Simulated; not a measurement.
Job for the program: R-PBE/def2-TZVPPD on CH6AsBr (a complex), monomers drawn apart or pushed together. Files ending in .json are basis or fitting sets from the Basis Set Exchange.

Input for the program:
```yaml
crystal:
  periodic: [false, false, false]
  atoms:
    - {symbol: As, position_ang: [-0.16200513, 0.17629576, -0.31535778]}
    - {symbol: H, position_ang: [-1.20082346, -0.91808891, -0.51505773]}
    - {symbol: H, position_ang: [0.96449427, -0.83068732, -0.13223707]}
    - {symbol: H, position_ang: [0.09795560, 0.29750990, -1.81486621]}
    - {symbol: C, position_ang: [-1.42468264, 0.44520688, 6.40476245]}
    - {symbol: Br, position_ang: [-1.26437170, -1.49550692, 6.19391165]}
    - {symbol: H, position_ang: [-1.25955909, 0.88806068, 5.42859642]}
    - {symbol: H, position_ang: [-0.67017430, 0.75975393, 7.11711072]}
    - {symbol: H, position_ang: [-2.42373263, 0.65239998, 6.77169888]}
basis:
  gaussian:
    orbitals: def2-TZVPPD.json
hamiltonian:
  xc: {name: PBE}
scf: {lower_state_search: off}
```

Output:

```
Functional definition: PBE
[...]
these checks for a lower state are left out or cut short: stability, starts, cluster_reference, orbital_swaps, neighbouring_geometries, increment
integrals: 0.17 GiB planned
1355 factors; their error is unknown
mean field: 1.04 GiB planned
mean field evaluation 1: about -131993.4707 eV, gradient 5.9e1 eV
mean field evaluation 2: about -131980.5294 eV, gradient 8.4e1 eV
mean field evaluation 4: about -132001.1728 eV, gradient 4.3e0 eV
mean field evaluation 8: about -132001.1859 eV, gradient 4.8e-1 eV
mean field evaluation 16: about -132001.1861 eV, gradient 2.8e-5 eV
mean field -132001.18612261 eV, -4850.9541163886 hartree, gradient 1.2e-6 eV, S^2 0.000000; 0 other end points of the search recorded, 0 dependent functions left out
reference -132001.18619021 eV, -4850.9541188727 hartree; 40, 40 occupied and 210, 210 virtual orbitals, 1355 factors
Total energy: -132001.18619021 eV, -4850.9541188727 hartree
Checks for a lower state left out: stability, starts, cluster_reference, orbital_swaps, neighbouring_geometries, increment
```

The run converged.

Cost: around 5 core-seconds (rough).
